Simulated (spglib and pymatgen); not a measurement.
# ErAsPt structure problem

```cif
data_As4Er4Pt4
_chemical_formula_sum 'Er4 As4 Pt4'
_space_group_name_H-M_alt 'P63/mmc'
_space_group_IT_number 194
_space_group_name_Hall '-P 6c 2c'
_cell_length_a 4.24473
_cell_length_b 4.24473
_cell_length_c 15.14121
_cell_angle_alpha 90.000
_cell_angle_beta 90.000
_cell_angle_gamma 120.000
loop_
_atom_site_label
_atom_site_type_symbol
_atom_site_symmetry_multiplicity
_atom_site_Wyckoff_symbol
_atom_site_fract_x
_atom_site_fract_y
_atom_site_fract_z
_atom_site_occupancy
Er1 Er 2 a 0.00000 0.00000 0.00000 1
Er2 Er 2 b 0.00000 0.00000 0.25000 1
As1 As 4 f 0.66667 0.33333 0.11526 1
Pt1 Pt 4 f 0.33333 0.66667 0.13663 1
```

Q: Compute the powder pattern for Mo Kα radiation (λ = 0.71073 Å).

A: Simulated powder pattern, Mo Kα, λ = 0.71073 Å (kinematic, ideal powder, no thermal factors, no anomalous dispersion; the 30 strongest lines at most, above 1 %, up to 2θ = 45°):

| 2θ (°) | d (Å) | I/Imax (%) | hkl |
|---|---|---|---|
| 10.77 | 3.785 | 4.1 | (0004) |
| 11.09 | 3.676 | 1.2 | (1 0 -1 0) |
| 11.42 | 3.572 | 16 | (1 0 -1 1) |
| 13.74 | 2.971 | 1.8 | (1 0 -1 3) |
| 15.49 | 2.637 | 100 | (1 0 -1 4) |
| 17.49 | 2.337 | 13 | (1 0 -1 5) |
| 19.28 | 2.122 | 62 | (1 1 -2 0) |
| 21.64 | 1.893 | 12 | (0008) |
| 22.13 | 1.851 | 3.8 | (1 1 -2 4) |
| 22.46 | 1.825 | 3.0 | (2 0 -2 1) |
| 24.82 | 1.653 | 28 | (2 0 -2 4) |
| 26.14 | 1.571 | 4.2 | (2 0 -2 5) |
| 26.87 | 1.530 | 5.9 | (1 0 -1 9) |
| 29.14 | 1.413 | 31 | (1 1 -2 8) |
| 29.77 | 1.384 | 2.7 | (2 1 -3 1) |
| 31.62 | 1.304 | 27 | (2 1 -3 4) |
| 32.69 | 1.263 | 4.4 | (2 1 -3 5) |
| 33.28 | 1.241 | 3.1 | (2 0 -2 9) |
| 33.72 | 1.225 | 12 | (3 0 -3 0) |
| 34.65 | 1.193 | 7.7 | (1 0 -1 12) |
| 37.33 | 1.110 | 2.6 | (1 0 -1 13) |
| 38.75 | 1.071 | 3.9 | (2 1 -3 9) |
| 39.13 | 1.061 | 7.5 | (2 2 -4 0) |
| 39.95 | 1.040 | 4.8 | (2 0 -2 12) |
| 40.42 | 1.029 | 11 | (3 0 -3 8) |
| 40.89 | 1.017 | 1.0 | (3 1 -4 1) |
| 42.32 | 0.984 | 11 | (3 1 -4 4) |
| 42.35 | 0.984 | 1.7 | (2 0 -2 13) |
| 43.16 | 0.966 | 1.8 | (3 1 -4 5) |
| 44.72 | 0.934 | 6.5 | (2 1 -3 12) |

Structure: Materials Project mp-1102478, relaxed with DFT. (spglib and pymatgen; tolerance 0.01 Å.)
